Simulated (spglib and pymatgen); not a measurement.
**TbInPd: a form to analyse**

Here is the system:

```
CELL_PARAMETERS angstrom
      7.70610     0.00000     0.00000
     -3.85305     6.67368     0.00000
      0.00000     0.00000     3.82417
ATOMIC_POSITIONS crystal
  Tb 0.00000 0.59149 0.50000
  Tb 0.59149 0.00000 0.50000
  Tb 0.40851 0.40851 0.50000
  In 0.25935 0.00000 0.00000
  In 0.74065 0.74065 0.00000
  In 0.00000 0.25935 0.00000
  Pd 0.66667 0.33333 0.00000
  Pd 0.33333 0.66667 0.00000
  Pd 0.00000 0.00000 0.50000
```

### Question
Determine the space group and list the independent atoms.

### Answer
Hexagonal, point group -6m2, Pearson symbol hP9; the primitive cell holds 9 atoms. Sites, in one of the equivalent choices of origin:

Space group P-62m (No. 189); a = b = 7.706 Å, c = 3.824 Å, α = β = 90.00°, γ = 120.00°

```tsv
atom	site	symmetry	x	y	z
Tb	3g	m2m	0.4085	0.4085	0.5000
In	3f	m2m	0.0000	0.2594	0.0000
Pd	2c	-6..	0.3333	0.6667	0.0000
Pd	1b	-62m	0.0000	0.0000	0.5000
```

The structure is the DFT-relaxed one (GGA, GGA+U or r2SCAN) of Materials Project entry mp-21308. Worked out with spglib and pymatgen to 0.01 Å.
